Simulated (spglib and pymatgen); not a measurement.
Space group Fd-3m, origin choice 1 (No. 227); a = b = c = 10.671 Å, α = β = γ = 90.00°

```csv
atom,site,symmetry,x,y,z
Mg,8b,-43m,0.5000,0.5000,0.5000
Sc,16c,.-3m,0.1250,0.1250,0.1250
S,32e,.3m,0.3674,0.3674,0.3674
```

Question: Decompose the zone-centre vibrations into irreducible representations and say which are IR or Raman active.

Answer: Point group m-3m, 14 atoms in the primitive cell, 42 modes. Γ = A1g + Eg + T1g + 3T2g + 2A2u + 2Eu + 5T1u + 2T2u. Acoustic: T1u. IR active: 4T1u. Raman active: A1g + Eg + 3T2g. Silent: T1g + 2A2u + 2Eu + 2T2u. (Labels as in phonopy's character tables, standard setting.)

Question: Which tensor components does the point group allow?

Answer: 
```
Property                                                                               Result
------------------------  -------------------------------------------------------------------
Point group                                                                              m-3m
Centre of inversion                                                                       yes
Chiral (Sohncke) group                                                                     no
Spontaneous polarisation                                                            forbidden
Dielectric tensor                                       1 independent; non-zero ε11, ε22, ε33
Piezoelectric tensor                                                                 all zero
Elastic tensor            3 independent; non-zero C11, C12, C13, C22, C23, C33, C44, C55, C66
```

(Cartesian frame: a along x, b in the xy plane; Voigt indices.)

Structure: Materials Project mp-14307, relaxed with DFT. (spglib and pymatgen; tolerance 0.01 Å.)
